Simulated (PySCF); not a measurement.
Gas-phase reaction: H₂S + 5 SiF₃ ⇌ 2 SiHF + 3 SiF₄ + SF

Computed with PySCF and rigid-rotor harmonic-oscillator thermochemistry at 1 bar. † marks an energy on the PBE0/def2-TZVP geometry and frequencies; other levels use their own. CCSD(T) freezes the core. 6-31G* has spherical d functions here. Open shells (unrestricted): SiF₃ (multiplicity 2), SF (multiplicity 2); the rest are closed-shell singlets. Spin-orbit splitting is ignored; it lowers the true energy and changes the entropy of SF. B3LYP is the form with VWN-RPA correlation. SiHF: computed as isolated molecules; such fragments, hydroxides, amides, oligomers or adducts are transient or little studied in the gas. CCSD(T) isn't extrapolated to the basis-set limit.

B3LYP/6-31G* gives ΔH°(298 K) = -149 kJ.

**Question.** What do BLYP/def2-TZVP†, CCSD(T)/def2-TZVPP†, LDA/def2-TZVP† give?

**Answer.** BLYP/def2-TZVP†: -98 kJ; CCSD(T)/def2-TZVPP†: -140 kJ; LDA/def2-TZVP†: -87 kJ. For scale, ΔH°(298 K) is -149 kJ at this level, -174 kJ at ωB97M-V/def2-TZVP†, and runs from -405 to -6 kJ over the 20 levels computed († marks an energy on the PBE0/def2-TZVP geometry).
